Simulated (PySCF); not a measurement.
Gas-phase reaction: PH3 + HPO2 ⇌ 2 PH2 + O2

Energies from PySCF, thermal terms from the rigid-rotor harmonic-oscillator model, ideal gas at 1 bar. † marks an energy on the PBE0/def2-TZVP geometry and frequencies; other levels use their own. MP2 and CCSD(T) freeze the core. 6-31G* has spherical d functions here. Open shells (unrestricted): PH2 (multiplicity 2), O2 (multiplicity 3); the rest are closed-shell singlets. B3LYP is the form with VWN-RPA correlation. HPO2, PH2: computed as isolated molecules; such fragments, hydroxides, amides, oligomers or adducts are transient or little studied in the gas. MP2 isn't extrapolated to the basis-set limit; its ΔH°(298 K) is 621.5 kJ in def2-SVP and 736.0 kJ in def2-TZVPP. CCSD(T) isn't extrapolated to the basis-set limit; its ΔH°(298 K) is 587.3 kJ in def2-SVP and 689.5 kJ in def2-TZVPP. The harmonic model lacks anharmonicity and excited electronic states, which grow with temperature; levels with a mode under 35 cm⁻¹ are left out. Internal rotation in HPO2 is treated as a harmonic vibration of one conformer, which makes the entropy rough.

```tsv
level	ΔE electronic, kJ	ΔH°(298 K), kJ	ΔS°(298 K), J/K	ΔG°(600 K), kJ
B3LYP/6-31G*	617	595	158	499
B3LYP/def2-TZVP†	684	662	158	567
CCSD(T)/def2-SVP†	609	587	158	491
MP2/def2-SVP†	643	622	158	526
PBE/def2-TZVP†	683	661	158	566
ωB97X-V/def2-TZVP†	700	678	158	582
```
ΔH° is lowest at CCSD(T)/def2-SVP† and highest at ωB97X-V/def2-TZVP†. No reference value is set beside these.
